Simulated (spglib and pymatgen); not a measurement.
## EuGa in P-1

Space group P-1 (No. 2); a = 5.791 Å, b = 6.236 Å, c = 6.479 Å, α = 67.33°, β = 79.01°, γ = 83.70°

| atom | site | symmetry | x | y | z |
|---|---|---|---|---|---|
| Eu | 2i | 1 | 0.2376 | 0.1496 | 0.0783 |
| Eu | 2i | 1 | 0.6755 | 0.3014 | 0.3508 |
| Ga | 2i | 1 | 0.1399 | 0.2452 | 0.5715 |
| Ga | 2i | 1 | 0.2090 | 0.6102 | 0.1935 |

**Question.** What layers does a cut along (100) meet, and what is the surface unit cell?

**Answer.** Surface mesh 6.236 Å × 6.479 Å, angle 112.7°, area 37.28 Å². The stacking repeats (up to a lateral shift) every 5.681 Å. Layers (atoms within 0.1 Å grouped), per mesh:

| layer | height (Å) | atoms | gap to next (Å) |
|---|---|---|---|
| 1 | 0.00 | Eu | 0.49 |
| 2 | 0.49 | Eu | 0.16 |
| 3 | 0.66 | Ga | 0.39 |
| 4 | 1.05 | Ga | 1.59 |
| 5 | 2.64 | Ga | 0.39 |
| 6 | 3.03 | Ga | 0.16 |
| 7 | 3.19 | Eu | 0.49 |
| 8 | 3.69 | Eu | 1.99 |

Structure: Materials Project mp-1079244, relaxed with DFT. Analysis: spglib and pymatgen, 0.01 Å.
